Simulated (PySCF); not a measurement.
Gas-phase reaction: Mo₂O₆ + 6 Cl → 2 MoO₂Cl₂ + 2 ClO

Computed with PySCF (xtb for GFN2) and rigid-rotor harmonic-oscillator thermochemistry at 1 bar. † marks an energy on the PBE0/def2-TZVP geometry and frequencies; other levels use their own. Open shells (unrestricted): Cl (multiplicity 2), ClO (multiplicity 2); the rest are closed-shell singlets. GFN2 has no spin-polarisation term. Spin-orbit splitting is ignored; it lowers the true energy and changes the entropy of Cl, ClO. B3LYP is the form with VWN-RPA correlation. Mo: scalar-relativistic def2 core potential, no spin-orbit coupling.

PBE0/def2-QZVP† gives ΔH°(298 K) = -675 kJ.

**Question.** What do GFN2-xTB, B3LYP/def2-TZVP†, PBE/def2-SVP give?

**Answer.** GFN2-xTB: -754 kJ; B3LYP/def2-TZVP†: -624 kJ; PBE/def2-SVP: -695 kJ. For scale, ΔH°(298 K) is -675 kJ at this level, -657 kJ at ωB97M-V/def2-TZVP†, and runs from -916 to -609 kJ over the 13 levels computed.
